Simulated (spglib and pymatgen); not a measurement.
Space group Im-3 (No. 204); a = b = c = 10.1436 Å, α = β = γ = 90.00°

```tsv
atom	site	symmetry	x	y	z
Pr	24g	m..	0.0000	0.3090	0.1865
Ni	12e	mm2..	0.0000	0.1193	0.5000
Pb	2a	m-3.	0.0000	0.0000	0.0000
```

Q: List all atoms of the conventional cell.

A: 38 atoms, in fractional coordinates:

| atom | x | y | z |
|---|---|---|---|
| Pr | 0.0000 | 0.3090 | 0.1865 |
| Pr | 0.0000 | 0.3090 | 0.8135 |
| Pr | 0.0000 | 0.6910 | 0.1865 |
| Pr | 0.0000 | 0.6910 | 0.8135 |
| Pr | 0.1865 | 0.0000 | 0.3090 |
| Pr | 0.1865 | 0.0000 | 0.6910 |
| Pr | 0.1910 | 0.3135 | 0.5000 |
| Pr | 0.1910 | 0.6865 | 0.5000 |
| Pr | 0.3090 | 0.1865 | 0.0000 |
| Pr | 0.3090 | 0.8135 | 0.0000 |
| Pr | 0.3135 | 0.5000 | 0.1910 |
| Pr | 0.3135 | 0.5000 | 0.8090 |
| Pr | 0.5000 | 0.1910 | 0.3135 |
| Pr | 0.5000 | 0.1910 | 0.6865 |
| Pr | 0.5000 | 0.8090 | 0.3135 |
| Pr | 0.5000 | 0.8090 | 0.6865 |
| Pr | 0.6865 | 0.5000 | 0.1910 |
| Pr | 0.6865 | 0.5000 | 0.8090 |
| Pr | 0.6910 | 0.1865 | 0.0000 |
| Pr | 0.6910 | 0.8135 | 0.0000 |
| Pr | 0.8090 | 0.3135 | 0.5000 |
| Pr | 0.8090 | 0.6865 | 0.5000 |
| Pr | 0.8135 | 0.0000 | 0.3090 |
| Pr | 0.8135 | 0.0000 | 0.6910 |
| Ni | 0.0000 | 0.1193 | 0.5000 |
| Ni | 0.0000 | 0.5000 | 0.3807 |
| Ni | 0.0000 | 0.5000 | 0.6193 |
| Ni | 0.0000 | 0.8807 | 0.5000 |
| Ni | 0.1193 | 0.5000 | 0.0000 |
| Ni | 0.3807 | 0.0000 | 0.5000 |
| Ni | 0.5000 | 0.0000 | 0.1193 |
| Ni | 0.5000 | 0.0000 | 0.8807 |
| Ni | 0.5000 | 0.3807 | 0.0000 |
| Ni | 0.5000 | 0.6193 | 0.0000 |
| Ni | 0.6193 | 0.0000 | 0.5000 |
| Ni | 0.8807 | 0.5000 | 0.0000 |
| Pb | 0.0000 | 0.0000 | 0.0000 |
| Pb | 0.5000 | 0.5000 | 0.5000 |

Coordinates from mp-1210858 of the Materials Project (computed, not measured). Analysis: spglib and pymatgen, 0.01 Å.
